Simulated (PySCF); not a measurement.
Computed Raman spectrum (relative Raman activity) of a molecule C4H7FO. Coordinates come from a PBE0-D3(BJ)/def2-SVP optimisation. The values are those of a single conformer. Level of theory: PBE0-D3(BJ)/def2-SVP (PySCF). Harmonic, unscaled wavenumbers; measured fundamentals usually lie a few per cent lower.

```csv
ν (cm⁻¹),relative intensity
272,2.1
579,2.3
933,7.5
984,6.9
1093,3.2
1129,3.9
1224,2.5
1275,3.1
1286,4.2
1404,5.5
1431,4.9
1436,4.8
1489,4.6
3022,62
3085,62
3088,40
3097,100
3166,41
3173,41
3884,67
```

Which structure fits?
A. O[C@H]1C[C@@H](F)C1
B. CC1(F)COC1
C. C[C@@H](F)CC=O
D. CC(C)(F)C=O

A, O[C@H]1C[C@@H](F)C1
